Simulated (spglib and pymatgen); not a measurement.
RbNd(WO4)2: a form to analyse

RbNd(WO4)2: monoclinic, a = 11.0418 Å, b = 10.9101 Å, c = 7.5930 Å, α = 90.00°, β = 130.08°, γ = 90.00°.

Compute d for (3 -2 0) and (-2 -1 3) and their interplanar angle.

d(3 -2 0) = 2.503 Å, d(-2 -1 3) = 2.400 Å, angle between normals 72.2°; both lie in the zone [-6 -9 -7].

Compute d for (123) and (1 -2 3) and their interplanar angle.

d(123) = 1.595 Å, d(1 -2 3) = 1.595 Å, angle between normals 34.0°; both lie in the zone [3 0 -1].

Give the spacings of the planes (313) and (3 -1 3) and the angle between them.

d(313) = 1.253 Å, d(3 -1 3) = 1.253 Å, angle between normals 13.2°; both lie in the zone [1 0 -1].

Structure: Materials Project mp-558850, relaxed with DFT. (spglib and pymatgen; tolerance 0.01 Å.)
